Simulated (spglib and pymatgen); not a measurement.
# HfAlFe: a form to analyse

Space group Amm2 (No. 38); a = 8.2789 Å, b = 5.0865 Å, c = 8.8617 Å, α = β = γ = 90.00°

```
atom  site  symmetry       x       y       z
----  ----  --------  ------  ------  ------
Hf      4c       .m.  0.1817  0.0000  0.6672
Hf      4c       .m.  0.2949  0.0000  0.3369
Al      2a       mm2  0.0000  0.0000  0.1669
Al      4e       m..  0.5000  0.2484  0.0829
Al      2b       mm2  0.5000  0.5000  0.3338
Fe      4c       .m.  0.2453  0.0000  0.9970
Fe      4d       m..  0.0000  0.2507  0.4155
```

Q: List the strongest reflections for Ag Kα radiation (λ = 0.560885 Å).

A: Simulated powder pattern, Ag Kα, λ = 0.560885 Å (kinematic, ideal powder, no thermal factors, no anomalous dispersion; the 30 strongest lines at most, above 1 %, up to 2θ = 30°):

```csv
2θ (°),I/Imax (%),hkl
3.88,15,(100)
7.29,24,(011)
7.77,42,(200)
8.26,23,(111)
10.66,16,(211)
12.61,92,(013)
12.66,38,(020)
13.75,50,(302)
13.77,80,(311)
14.61,12,(022)
14.82,100,(213)
14.87,59,(220)
15.06,16,(104)
15.12,33,(122)
18.73,13,(322)
20.85,22,(511)
21.99,20,(033)
22.60,22,(315)
22.63,24,(324)
22.69,21,(331)
23.26,16,(206)
23.35,28,(233)
24.41,13,(504)
24.45,28,(522)
25.37,23,(026)
25.48,12,(040)
27.57,9.9,(515)
27.64,9.3,(531)
29.01,10,(335)
29.07,11,(342)
```

The structure is the DFT-relaxed one (GGA, GGA+U or r2SCAN) of Materials Project entry mp-1224488. (spglib and pymatgen; tolerance 0.01 Å.)
